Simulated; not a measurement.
## Input and output of a self-consistent single point for LuSI (P-6m2, 3 atoms in the cell) (unnamed code)

Method: HSE06, default PAW files made with PBE (plane waves; the unnamed code).

The input file:

Input for the unnamed code:
```yaml
crystal:
  lattice:
    - [4.527095, 0.000000, 0.000000]
    - [-2.263547, 3.920579, 0.000000]
    - [0.000000, 0.000000, 5.196482]
  atoms:
    - { symbol: Lu, position: [0.000000, 0.000000, 0.000000] }
    - { symbol: S, position: [0.333333, 0.666667, 0.000000] }
    - { symbol: I, position: [0.666667, 0.333333, 0.500000] }
basis:
  ecutwfc: 30.9 Ry
kpoints:
  mp_grid:
    grid: [5, 5, 4]
hamiltonian:
  xc: hse06
  pseudopotentials:
    kind: paw
scf:
  occupations:
    method: fixed
output:
  forces: true
  eigenvalues: true
  stress: true
```

Output, abridged:

```
WARN the atoms were moved onto the symmetric positions of the space group found under crystal.symmetry.tolerance 1.0e-5 (fractional …
WARN output.stress: scf.convergence.dr2_threshold = 1e-7 eV (the SCF's general default) is looser than the 3e-10 eV advised for a printed stress (1e-10 eV for …
WARN output.stress: scf.exx.energy_threshold = 1e-6 eV is looser than the 3e-8 eV advised for a stress under a hybrid functional (1e-8 eV for each atom of the …
WARN dft: RAYON_NUM_THREADS=1 ignored (pool sized by the plan → 1); use --threads N
Pseudopotentials: kind: paw
Pseudopotential: Lu, paw, valence charge 25
Pseudopotential: S, paw, valence charge 6
Pseudopotential: I, paw, valence charge 17
davidson cushion auto → on  (no smearing: the cushion is to keep the highest requested band from converging to the state above it …
Crystal: 3 atoms, lattice volume = 92.231 Å³
Basis set: ecut = 420.4159175005146 eV, 1811 PW (Γ), exchange–correlation on 64×64×72 points (8 copies of the dense FFT grid, shifted against one another)
Bands: 29, of which v1, the nominal top of the filled ones, is band 24 counted from 1 (23 counted from 0)
Symmetry: 12 space group operations
Space group: P-6m2 (ITA 187), of the structure as read, at distance tolerance 4.5e-5 Å
k-points: 15 of 100 (time reversal used)
PAW frozen core: Lu, regenerated for the run's functional, and the local potential with it
PAW frozen core: S, regenerated for the run's functional, and the local potential with it
PAW frozen core: I, regenerated for the run's functional, and the local potential with it
Initial density: superposition of atomic densities (neutral atoms: chi_scale 0, normalization atom), corrected by the library's trained network
Initial wavefunctions: pseudopotential atomic-orbital guess
Eigensolver: davidson
Functional: x = pbe(κ = 0.804, μ = 0.2195149727645171), c = pbe(β = 0.06672455060314922), warm-up for x = pbe(κ = 0.804, μ = 0.2195149727645171) + 0.25 (exact − pbe) at short range (hse, ω = 0.20786987370883472 Å⁻¹), c = pbe(β = [...]
   [... inner SCF lines left out ...]
SCF 1 stopped early in 4 iterations: F = -23151.373990 eV  dr2 = 6.50e-5
Functional: x = pbe(κ = 0.804, μ = 0.2195149727645171) + 0.25 (exact − pbe) at short range (hse, ω = 0.20786987370883472 Å⁻¹), c = pbe(β = 0.06672455060314922); HSE06 as pw.x's `hse` composes it (authors' and Libxc's form: `xc: wpbeh`)
Exchange kernel: α = 0.2500, screened, ω = 0.2079 Å⁻¹, Wigner–Seitz truncation, v(0) = 1046.2408 eV·Å³, q-mesh 5×5×4, nearest image of the exchange supercell L = 20.79 Å, pair-density grid 18×18×24, without the augmentation charges, whose exchange [...]
SCF 2 stopped early in 8 iterations: F = -23156.749186 eV  dr2 = 8.34e-7
hybrid outer 1: dexx = +1.611e-2 eV, tail = 5.00e-4 eV
Exchange kernel: α = 0.2500, screened, ω = 0.2079 Å⁻¹, Wigner–Seitz truncation, v(0) = 1046.2408 eV·Å³, q-mesh 5×5×4, nearest image of the exchange supercell L = 20.79 Å, pair-density grid 18×18×24, without the augmentation charges, whose exchange [...]
SCF 3 converged in 5 iterations: F = -23156.748277 eV  dr2 = 2.98e-10
hybrid outer 2: dexx = +1.921e-6 eV, tail = 8.23e-8 eV, Δε = 5.64e-3 eV (about 2.01e-4 eV left of the loop's levels)
Exchange kernel: α = 0.2500, screened, ω = 0.2079 Å⁻¹, Wigner–Seitz truncation, v(0) = 1046.2408 eV·Å³, q-mesh 5×5×4, nearest image of the exchange supercell L = 20.79 Å, pair-density grid 18×18×24, without the augmentation charges, whose exchange [...]
SCF 4 converged in 2 iterations: F = -23156.748277 eV  dr2 = 2.95e-10
hybrid outer 3: dexx = +8.701e-10 eV, tail = 9.67e-10 eV, Δε = 7.90e-5 eV (about 1.67e-5 eV left of the loop's levels), ΔF = 9.25e-17 eV/Å (tail 1.80e-4)
hybrid SCF converged: 3 outer / 15 inner (+4 warm-up), last move |dexx| = 8.70e-10 eV, tail = 9.67e-10 eV
Stability not checked (fock_operator)
Free energy (F): -23156.748277 eV
Frozen-core exchange: fock
Harris-Foulkes:  -23156.748277 eV  (|F-HF|=8.73e-11)
Internal energy: -23156.748277 eV  (E = F + TS)
E sigma→0 (E₀):  -23156.748277 eV
Fermi energy:    7.709724 eV
--- Per-component energies (eV) ---
  E_band       = -599.194547
  E_kinetic    = 705.739938
  E_local      = -9803.205445  (includes V_loc(G=0)·N_el)
  E_nonlocal   = 501.402019
  E_hartree    = 4315.346282
  E_xc         = -353.706686
  E_vxc        = -375.888750  (∫ρ·V_xc dr)
  E_exx        = -167.889272  (= α·E_x^exact, valence–valence)
  E_paw        = -12704.478892  (= ΣΔE_a)
  E_vpaw       = 77.844627  (= ΣTr[D̂ρ^β])
  E_aug_tail   = 0.000036  (compensation charges beyond the density's cutoff)
  E_ewald      = -5651.186839
  E_core_change = 1.230582  (= ΣΔE_core)
  E_smearing   = -0.000000  (= −TS)
  E_closure    = -0.000000  (closes the sum)
  Σ components = -23156.748277   (vs F -23156.748277, Δ=-7.28e-12)
--- Forces (eV/Å), atoms counted from 1 ---
  atom   1  Lu    -0.00000000    -0.00000000    -0.00000000
   [... zero for the other atoms too ...]
  max |Σ_I F_I| component: 1.16e-16 eV/Å
--- Stress (GPa, compression-positive) ---
       -3.328570       0.000000      -0.000000
        0.000000      -3.328570       0.000000
       -0.000000       0.000000      -1.159448
  P = ⅓ Tr σ = -2.6055 GPa (-26.055 kbar)
  The stress holds the Pulay correction. Without it, at fixed plane waves, as pw.x and ABINIT print it: P = -2.6429 GPa
--- Band table (eV; the first three rows and the last of 15) ---
  k-point 0: bands = ["-52.1883", "-39.3368", "-39.3326", "-39.3326", "-39.3148", "-39.3148", "-21.6104", "-21.4290", "-21.4290", "-6.4866", "-4.9488", "-0.7427", "-0.7300", "-0.7300", "-0.6956", "-0.6956", "-0.6367", "-0.6095", "3.7763", "3.9321", [...]
  k-point 1: bands = ["-52.1883", "-39.3368", "-39.3326", "-39.3326", "-39.3148", "-39.3148", "-21.6118", "-21.4287", "-21.4287", "-6.2960", "-5.1969", "-0.7416", "-0.7294", "-0.7294", "-0.6962", "-0.6962", "-0.6367", "-0.6159", "4.0190", "4.0190", [...]
  k-point 2: bands = ["-52.1883", "-39.3368", "-39.3326", "-39.3326", "-39.3148", "-39.3148", "-21.6132", "-21.4285", "-21.4285", "-5.9117", "-5.6376", "-0.7404", "-0.7288", "-0.7288", "-0.6967", "-0.6967", "-0.6367", "-0.6219", "4.1174", "4.1174", [...]
  k-point 14: bands = ["-52.1877", "-39.3367", "-39.3326", "-39.3326", "-39.3147", "-39.3146", "-21.6076", "-21.4756", "-21.4496", "-5.3797", "-5.3790", "-0.7353", "-0.7335", "-0.7161", "-0.6984", "-0.6919", "-0.6732", "-0.6478", "2.9350", "3.5001", [...]
```

The run converged, with 19 iterations in all over 4 SCF loops.

The starting cell comes from a database of computed structures (which also holds hypothetical and non-ambient phases and stackings), without a prior relaxation at this level. Its lattice was rescaled by a random factor within 2.5 % of one. Spin-orbit coupling is off. The unnamed code's pressure includes its estimate of the finite-basis (Pulay) stress. Another mesh or the band path of this cell gives a smaller gap, so this value is not converged in the mesh.

Cost on one core of a shared machine: roughly 3 min.
